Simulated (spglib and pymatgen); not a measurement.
Space group P3 (No. 143); a = b = 13.0177 Å, c = 4.4468 Å, α = β = 90.00°, γ = 120.00°

```csv
atom,site,symmetry,x,y,z
Na,1a,3..,0.0000,0.0000,0.0002
Na,1c,3..,0.6667,0.3333,0.4987
Na,1b,3..,0.3333,0.6667,0.7521
Eu,3d,1,0.3332,0.3331,0.7502
Eu,3d,1,0.0022,0.3353,0.2502
Cl,3d,1,0.1579,0.2279,0.2543
Cl,3d,1,0.2300,0.0730,0.7489
Cl,3d,1,0.1712,0.4307,0.7477
Cl,3d,1,0.1111,0.5974,0.2461
Cl,3d,1,0.4332,0.2601,0.2490
Cl,3d,1,0.5097,0.1021,0.7532
```

Primitive lattice vectors (Å):
```
13.0177   0.0000   0.0000
-6.5088  11.2736   0.0000
 0.0000   0.0000   4.4468
```

**Question.** Give the reciprocal lattice vectors (with 2π) and the volume of the Brillouin zone.

**Answer.** rows in 1/Å:
```
0.4827  0.2787  0.0000
0.0000  0.5573  0.0000
0.0000  0.0000  1.4130
```

Zone volume 0.3801 Å⁻³.

**Question.** Reduce the Γ-centred 4×4×10 Monkhorst–Pack mesh by symmetry and time reversal: how many points are left?

**Answer.** 32 of 160.

Coordinates from mp-676909 of the Materials Project (computed, not measured). (spglib and pymatgen; tolerance 0.01 Å.)
